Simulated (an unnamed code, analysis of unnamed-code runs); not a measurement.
# Can an added hole hop between S atoms in CsLaS2 (R-3m)?

Aim: the energy barrier that a trapped hole meets when it moves from one S atom to another one nearby in CsLaS2 (R-3m). The model is a cell of 72 host atoms.

Calculated with the unnamed code; plane-wave PAW DFT, PBEsol+U; relaxation of all atoms of a supercell at fixed charge in a uniform background; PAW set soft_1.

Most raw output is cut from this account.

In doubt: warnings of the run leave room for a lower electronic state (steps 3, 4), so energies may not be the lowest and differences between runs may mislead.

### Step 1. Set-up

The cell holds 72 atoms: 18 Cs, 18 La and 36 S. Cell: a = 12.855 Å, b = 12.855 Å, c = 16.607 Å, α = 75.0°, β = 75.0°, γ = 60.0°. It derives from CsLaS2 (space group R-3m). Nearest the centre at fractional (0.667, 0.500, 0.250): S35 at 1.94 Å, S60 at 1.94 Å, La58 at 2.14 Å, La34 at 2.14 Å, S27 at 3.60 Å, S68 at 3.60 Å, S51 at 3.60 Å, S44 at 3.60 Å.

Hubbard terms: S p 7.0 eV. They were chosen, not fitted, to curb self-interaction in the shells named, the trial site's among them. The two sites are S35 and S60. The cell's shortest repeat is 12.9 Å.

### Step 2. The cell without the carrier

The neutral cell is relaxed first, from small random displacements, so that bond lengths and moments with the carrier can be set beside those of a relaxed cell without it.

neutral.relax/input.yaml

```yaml
crystal:
  lattice:
    - [-6.42749733, 11.13275195, 0.0]
    - [-12.85499467, 0.0, 0.0]
    - [-4.28499822, 2.47394488, 15.85268549]
  atoms:
    - { symbol: Cs, position: [0.0, 0.0, 0.0] }
    - { symbol: La, position: [0.166667, 0.166667, 0.25] }
    - { symbol: S, position: [0.256838, 0.256838, 0.344228] }
    - { symbol: S, position: [0.076495, 0.076495, 0.155772] }
    - { symbol: Cs, position: [0.0, 0.0, 0.5] }
    - { symbol: La, position: [0.166667, 0.166667, 0.75] }
    - { symbol: S, position: [0.256838, 0.256838, 0.844228] }
    - { symbol: S, position: [0.076495, 0.076495, 0.655772] }
[... 60 atom lines left out ...]
    - { symbol: Cs, position: [0.666667, 0.666667, 0.5] }
    - { symbol: La, position: [0.833333, 0.833333, 0.75] }
    - { symbol: S, position: [0.923505, 0.923505, 0.844228] }
    - { symbol: S, position: [0.743162, 0.743162, 0.655772] }
basis:
  ecutwfc: 420
  xc_grid: 2
hamiltonian:
  xc: pbesol
  hubbard:
    sites: [{ species: S, l: p, u_eff: 7.0 }]
    projectors: ortho-atomic
  pseudopotentials: { kind: paw, paw: { folder: soft_1 }, xc_functional: pbe }
kpoints:
  mp_grid: { grid: [1, 1, 1] }
scf:
  occupations: { method: fermi_dirac, width: 0.01 }
  max_iter: 120
  lower_state_search: "off"
output:
  forces: true
relax:
  f_tol: 0.02
  max_steps: 70
  random_displacement: { amplitude: 0.04, seed: 6619 }
checkpoint:
  write: "../neutral.relax.run"
  compress: false
  write_wavefunctions: true
  write_every: 100000
```

The run is started by

```console
$ dft run input.yaml --threads 8 --pin off --max-ram 17899MiB --backend cpu --events-out ev --progress --plain --runs-dir out
```

It took 68 s on 8 threads of Arm Neoverse V2, shared host; peak memory 3 GiB.

The largest displacement from an ideal site is 0.051 Å.

### Step 3. The hole on the first site

The nearest neighbour or neighbours of the site start displaced and the site's starting moment is changed by the carrier's spin, since a carrier doesn't trap itself in the undistorted lattice.

A.relax/input.yaml

```yaml
crystal:
  lattice:
    - [-6.42749733, 11.13275195, 0.0]
    - [-12.85499467, 0.0, 0.0]
    - [-4.28499822, 2.47394488, 15.85268549]
  atoms:
    - { symbol: Cs, position: [0.000119, 0.000318, -1.8e-05] }
    - { symbol: La, position: [0.166799, 0.166953, 0.249961] }
    - { symbol: S, position: [0.256276, 0.25644, 0.347393] }
    - { symbol: S, position: [0.077294, 0.077483, 0.152541] }
    - { symbol: Cs, position: [0.000104, 0.000259, 0.499966] }
    - { symbol: La, position: [0.166776, 0.166943, 0.749963] }
    - { symbol: S, position: [0.25623, 0.256442, 0.847403] }
    - { symbol: S, position: [0.077296, 0.077462, 0.652528] }
[... 60 atom lines left out ...]
    - { symbol: Cs, position: [0.666756, 0.666968, 0.499972] }
    - { symbol: La, position: [0.833417, 0.833611, 0.749968] }
    - { symbol: S, position: [0.922876, 0.923114, 0.8474] }
    - { symbol: S, position: [0.743959, 0.744101, 0.652538] }
total_charge: 1
basis:
  ecutwfc: 420
  xc_grid: 2
hamiltonian:
  xc: pbesol
  hubbard:
    sites: [{ species: S, l: p, u_eff: 7.0 }]
    projectors: ortho-atomic
  pseudopotentials: { kind: paw, paw: { folder: soft_1 }, xc_functional: pbe }
kpoints:
  mp_grid: { grid: [1, 1, 1] }
magnetization:
  spin_polarized: true
  initial_magnetization: 1
  spin_locking: { lock_magnetization: hard }
scf:
  occupations: { method: fermi_dirac, width: 0.01 }
  max_iter: 120
  lower_state_search: "off"
output:
  forces: true
relax:
  f_tol: 0.015
  max_steps: 70
  escape_saddle: false
checkpoint:
  write: "../A.relax.run"
  compress: false
  write_wavefunctions: true
  write_every: 100000
```

Elapsed: 6.5 min, on 8 threads; peak memory 4.9 GiB.

The steps of the relaxation:

```
step  energy less that of the first step (eV)  largest force component (eV/Å)
   1                                   0.0000                          0.7512
   2                                  -0.1067                          0.7801
   3                                  -0.2951                          0.0981
   4                                  -0.3016                          0.0600
   5                                  -0.3040                          0.0220
   6                                  -0.3043                          0.0127
```

The atoms that moved most (Å):

```
atom      dx      dy      dz  length
 S35   0.086   0.036   0.192   0.213
Cs61   0.096   0.052   0.104   0.151
Cs45   0.018  -0.088   0.079   0.119
Cs69  -0.068   0.057   0.075   0.116
La42   0.050   0.033  -0.045   0.075
 S19   0.013   0.066  -0.029   0.073
 S43   0.057  -0.019  -0.032   0.068
La58  -0.025  -0.060  -0.007   0.065
```

The moves above count from the input, in which the site's nearest neighbours were already displaced; the distances below compare with the cell without the carrier.

Distances from S35 without and with the hole:

```
atom  without (Å)  with (Å)
La42         2.92      3.27
La58         2.92      3.15
La34         2.92      3.13
Cs61         3.46      3.41
Cs69         3.46      3.49
Cs45         3.46      3.47
```

The largest changes of the moments are 0.78 μB on S35, 0.01 μB on S28 and 0.01 μB on Cs61. The largest part sits on the chosen site.

### Step 4. The hole on the second site

The same start is made on the second site, to get the end of the hop.

B.relax/input.yaml

```yaml
crystal:
  lattice:
    - [-6.42749733, 11.13275195, 0.0]
    - [-12.85499467, 0.0, 0.0]
    - [-4.28499822, 2.47394488, 15.85268549]
  atoms:
    - { symbol: Cs, position: [0.000119, 0.000318, -1.8e-05] }
    - { symbol: La, position: [0.166799, 0.166953, 0.249961] }
[... 24 atom lines left out ...]
    - { symbol: S, position: [0.58959, 0.256425, 0.347415] }
[... 6 atom lines left out ...]
    - { symbol: La, position: [0.483303, 0.506509, 0.256531] }
    - { symbol: S, position: [0.589589, 0.589771, 0.347401] }
[... 15 atom lines left out ...]
    - { symbol: S, position: [0.922947, 0.256408, 0.347418] }
[... 6 atom lines left out ...]
    - { symbol: La, position: [0.839729, 0.506458, 0.256541] }
[... 1 atom line left out ...]
    - { symbol: S, position: [0.743982, 0.410793, 0.152543], spin: 1.0 }
[... 11 atom lines left out ...]
    - { symbol: S, position: [0.743959, 0.744101, 0.652538] }
total_charge: 1
basis:
  ecutwfc: 420
  xc_grid: 2
hamiltonian:
  xc: pbesol
  hubbard:
    sites: [{ species: S, l: p, u_eff: 7.0 }]
    projectors: ortho-atomic
  pseudopotentials: { kind: paw, paw: { folder: soft_1 }, xc_functional: pbe }
kpoints:
  mp_grid: { grid: [1, 1, 1] }
magnetization:
  spin_polarized: true
  initial_magnetization: 1
  spin_locking: { lock_magnetization: hard }
scf:
  occupations: { method: fermi_dirac, width: 0.01 }
  max_iter: 120
  lower_state_search: "off"
output:
  forces: true
relax:
  f_tol: 0.015
  max_steps: 70
  escape_saddle: false
checkpoint:
  write: "../B.relax.run"
  compress: false
  write_wavefunctions: true
  write_every: 100000
```

Run time: 6.2 min. Hardware: 8 threads; peak memory 4.9 GiB.

Distances from S60 without and with the hole:

```
atom  without (Å)  with (Å)
La50         2.92      3.28
La34         2.92      3.14
La58         2.92      3.14
Cs65         3.46      3.41
Cs57         3.46      3.48
 Cs9         3.46      3.48
```

The largest changes of the moments are 0.78 μB on S60, 0.01 μB on S67 and 0.01 μB on Cs65. The largest part sits on the chosen site.

### Step 5. Points on the line between the two structures

All atoms move on the straight line between the two relaxed structures, 6.48 amu^1/2 Å long in mass-weighted terms. Each point starts from the state of the point before, once from either end, so that both localised states can be followed; the midpoint is also started with the carrier shared.

A.x0500/input.yaml

```yaml
crystal:
  lattice:
    - [-6.42749733, 11.13275195, 0.0]
    - [-12.85499467, 0.0, 0.0]
    - [-4.28499822, 2.47394488, 15.85268549]
  atoms:
    - { symbol: Cs, position: [0.000211, 0.000805, -0.000926] }
    - { symbol: La, position: [0.167009, 0.166454, 0.250443] }
[... 24 atom lines left out ...]
    - { symbol: S, position: [0.589436, 0.259108, 0.346359] }
[... 6 atom lines left out ...]
    - { symbol: La, position: [0.491751, 0.500196, 0.249815] }
    - { symbol: S, position: [0.591338, 0.582324, 0.352004], spin: 1.0 }
[... 15 atom lines left out ...]
    - { symbol: S, position: [0.920821, 0.259508, 0.34627] }
[... 6 atom lines left out ...]
    - { symbol: La, position: [0.841951, 0.500472, 0.249566] }
[... 1 atom line left out ...]
    - { symbol: S, position: [0.74194, 0.418402, 0.147381] }
[... 11 atom lines left out ...]
    - { symbol: S, position: [0.743931, 0.744324, 0.652726] }
total_charge: 1
basis:
  ecutwfc: 420
  xc_grid: 2
hamiltonian:
  xc: pbesol
  hubbard:
    sites: [{ species: S, l: p, u_eff: 7.0 }]
    projectors: ortho-atomic
  pseudopotentials: { kind: paw, paw: { folder: soft_1 }, xc_functional: pbe }
kpoints:
  mp_grid: { grid: [1, 1, 1] }
magnetization:
  spin_polarized: true
  initial_magnetization: 1
  spin_locking: { lock_magnetization: hard }
scf:
  occupations: { method: fermi_dirac, width: 0.01 }
  max_iter: 120
  lower_state_search: "off"
output:
  forces: true
  eigenvalues: true
  eigenstates: { localisation: true }
  write_density: true
  write_potential: true
  volumetric_format: npy
checkpoint:
  read: "../A.x0375.run"
  write: "../A.x0500.run"
  compress: false
  write_wavefunctions: true
  write_every: 100000
```

Wall time 6.2 min (8 threads); peak memory 5.5 GiB.

From eigenstates.tsv, first k-point; energies on the run's zero. The participation number counts the atoms that a state is spread over, of 72; bands count from 0.

```
spin  band  energy (eV)  occupation  participation  largest share on  share
down   281        3.950        1.00           10.9               S60   0.27
down   282        3.962        1.00           16.5               S60   0.20
down   283        3.967        1.00           13.8               S60   0.23
down   284        4.029        1.00           14.4               S60   0.21
down   285        4.083        1.00           27.1               S31   0.05
down   286        4.084        1.00           27.6               S47   0.06
down   287        6.347        0.00            2.7               S35   0.58
down   288        7.709        0.00            7.1              La42   0.28
down   289        7.749        0.00            5.3              La42   0.36
down   290        7.767        0.00            3.0              La42   0.57
down   291        7.807        0.00           10.7              La42   0.24
  up   282        3.940        1.00           12.3               S60   0.25
  up   283        3.953        1.00           12.7               S60   0.24
  up   284        3.961        1.00           23.4               S60   0.12
  up   285        4.021        1.00           17.4               S60   0.18
  up   286        4.082        1.00           26.8               S31   0.05
  up   287        4.084        1.00           27.6               S47   0.06
  up   288        7.697        0.00            7.0              La42   0.29
  up   289        7.704        0.00            5.4              La42   0.36
  up   290        7.727        0.00            6.0              La42   0.35
  up   291        7.804        0.00            9.6              La42   0.26
  up   292        7.807        0.00           12.3              La42   0.20
```

Under PBEsol+U (7 eV) at the zone centre alone, the highest filled state is spin up, spread over 28 of 72 atoms, and the lowest empty one, 2.26 eV above it, is spin down, spread over 3 of 72 atoms.

The largest moments in the atoms' spheres: S35 0.74, S60 0.02, S12 0.01, S36 0.01, S28 0.01, Cs45 0.01 μB.

Spin density in the ab plane at fractional z = 0.250, through the centre, with atoms of La within 0.45 Å of it.

Values in units of 1e-3 e/Å³, 13 rows by 16 columns, each cell a mean:
```
 0.0  0.0  0.0  0.0  0.0  0.0 -0.1  0.0  0.0  0.0  0.0  0.0  0.0  0.0  0.0  0.0
 0.0  0.0  0.0  0.0  0.0  0.0 -0.1  0.1 -0.1 -0.1  0.0  0.0  0.0  0.0  0.0  0.0
 0.0  0.0  0.0  0.0  0.0  0.0  0.0  0.6  1.7  0.4  0.0  0.0  0.0  0.0  0.0  0.0
 0.0  0.0  0.0  0.0  0.0  0.0  0.0 -0.2 -0.5 -0.6 -0.3  0.0  0.0  0.0  0.0  0.0
 0.0  0.0  0.0  0.0  0.0  0.0  0.0 -0.2 -0.5  0.4  0.3 -0.2  0.1  0.0  0.0  0.0
 0.0  0.0  0.0  0.0  0.0 -0.1  0.0  1.1  0.2  5.8  9.4  2.0  0.9  0.4  0.0 -0.1
-0.1  0.0 -0.1 -0.1  0.0 -0.2  0.0  1.4  1.0 -0.2  2.9  1.3 -0.6  1.4  1.5 -0.3
-0.1  0.0  0.0  0.0  0.0  0.0 -0.2  0.2 -0.2  0.1 -0.7 -1.0 -0.7  0.0  0.2 -0.1
-0.1  0.0  0.0  0.0  0.0  0.0  0.0 -0.1 -0.1  0.0  0.0 -0.2 -0.3  0.0  0.0  0.0
 0.0  0.0  0.0  0.0  0.0  0.0  0.0  0.0  0.0  0.0  0.0  0.0 -0.1 -0.1  0.0  0.0
 0.0  0.0  0.0  0.0  0.0  0.0  0.0  0.0  0.0  0.0  0.0  0.0  0.0 -0.1  0.0  0.0
 0.0  0.0  0.0  0.0  0.0  0.0  0.0  0.0  0.0  0.0  0.0  0.0  0.0  0.0  0.0  0.0
 0.0  0.0  0.0  0.0  0.0  0.0  0.0  0.0  0.0  0.0  0.0  0.0  0.0  0.0  0.0  0.0
```
Columns run along a (12.9 Å), rows up along b (12.9 Å). Atoms in or near the plane, at fractional coordinates: La at (0.17, 0.17), La at (0.17, 0.50), La at (0.17, 0.83), La at (0.50, 0.17), La at (0.49, 0.50), La at (0.50, 0.84), La at (0.83, 0.16), La at (0.84, 0.50), La at (0.83, 0.83).

Valence density in the ab plane at fractional z = 0.250, through the centre, with atoms of La within 0.45 Å of it. It is the smooth field of the valence electrons, not physical close to the nuclei.

Ten even steps from '0' (0.1 e/Å³) to '9' (1.8 e/Å³), each cell a mean:
```
000000000000000000000000000000000000
001232100000001233100000001232100000
002588741000002689741000001588741000
001599995100001599995100001599995100
000159998300000158998300000158998300
000013565300000012565200000013575300
000000011000000000011000000000011000
000000000000000000000000000000000000
000000000000000000000000000000000000
001232100000001232100000000122100000
001588741000002688630000001478852000
001599995100001699984000000389997200
000159998300000279997200000148999510
000013576300000014675200000002566410
000000011000000000011000000000011100
000000000000000000000000000000000000
000000000000000000000000000000000000
001232100000000232100000000122100000
001588741000001588741000001578731000
001599995100001599995100001499995100
000159998300000159998300000159998300
000013576300000013576300000013676310
000000011100000000011000000000011100
000000000000000000000000000000000000
```
Columns run along a (12.9 Å), rows up along b (12.9 Å). Atoms in or near the plane, at fractional coordinates: La at (0.17, 0.17), La at (0.17, 0.50), La at (0.17, 0.83), La at (0.50, 0.17), La at (0.49, 0.50), La at (0.50, 0.84), La at (0.83, 0.16), La at (0.84, 0.50), La at (0.83, 0.83).

Electrostatic potential energy in the ab plane at fractional z = 0.250, through the centre, with atoms of La within 0.45 Å of it. With pseudopotentials it is smooth inside the atoms' cores, unlike the true potential.

Ten even steps from '0' (-34 eV) to '9' (10 eV), each cell a mean:
```
999889999999998889999999999889999999
987655789999987545689999987655789999
986200147999986200137999986200147999
997304402799997304402799997304502799
998620310489998720200489998620310489
999975212579999975312579999975212579
999999877789999998877789999999877789
999999999999999999999999999999999999
999889999999998889999999999889999999
987655789999987556789999987655689999
986200147999985100157999987300026899
997304412799986105304799997402511589
998620310489998511301689999730220379
999975212579999874112689999986311478
999999877789999998777889999999877789
999999999999999999999999999999999999
999889999999999889999999999999999999
987655789999987655789999998656789999
986200147999986200147999986300147999
997304412799997304402799997303402799
998620310489998621310489998620310489
999975212579999975212579999974201479
999998877789999998877789999998766789
999999999999999999999999999999999999
```
Columns run along a (12.9 Å; values clipped at the 3rd and 97th percentile), rows up along b (12.9 Å). Atoms in or near the plane, at fractional coordinates: La at (0.17, 0.17), La at (0.17, 0.50), La at (0.17, 0.83), La at (0.50, 0.17), La at (0.49, 0.50), La at (0.50, 0.84), La at (0.83, 0.16), La at (0.84, 0.50), La at (0.83, 0.83).

Free energies from the first end:

```
started from  fraction  energy (eV)  moment change on S35 (μB)  on S60 (μB)
  first site         0        0.000                       0.78         0.00
  first site     0.125        0.020                       0.77         0.01
  first site      0.25        0.080                       0.76         0.01
  first site     0.375        0.177                       0.75         0.01
  first site       0.5        0.309                       0.74         0.02
  first site     0.625        0.470                       0.73         0.02
 second site     0.875        0.020                       0.01         0.77
 second site      0.75        0.080                       0.01         0.76
 second site     0.625        0.177                       0.01         0.75
 second site       0.5        0.309                       0.02         0.74
 second site     0.375        0.471                       0.02         0.74
      shared       0.5        0.651                       0.47         0.47
 second site         1        0.000                       0.00         0.78
```

### Step 6. What came out

```json
{"barrier forward": "0.31 eV", "barrier backward": "0.31 eV", "distance of the two sites without the carrier": "3.96 Å", "carrier at the midpoint": "on one site"}
```

On this line the hole must cross 0.31 eV to hop 3.96 Å; both ends have the same energy within 0.005 eV. At the midpoint the lowest state found keeps the carrier on one site, so the two localised curves cross in a cusp. This suggests weak coupling and a hop slower than the barrier alone implies, though U itself penalises the shared state. With an assumed attempt frequency of 1e13 per second the rate at 300 K would be 6e+07 per second for this barrier, if every crossing succeeded. A straight line need not be the lowest path, so the true barrier at this U can be lower, or higher if the ends can still break their symmetry. No run compares the localised hole with one spread in the band, so its binding is unknown and the barrier may exceed it. The program's search for lower electronic states was switched off in all runs, so that each state is followed; none is shown to be the lowest at its structure. No image-charge correction is applied; it nearly cancels along the line while the charge stays localised. What this leaves open: sampling at the zone centre alone can move energies of charged and open-shell states by tenths of an eV or more in cells of this size; gap and trapping depend on the U chosen (S p 7.0 eV); spin–orbit coupling, which can matter with heavy atoms, is left out.

[Logs are printed without paths, hosts, clocks, repeated set-up lines and the standing remarks that a program may print on its own settings, such as how far it seeks lower states.]

[Hosts, paths, dates, database ids (printed as entryN), source tags and the programs' standing remarks are cut or masked in the printed files.]
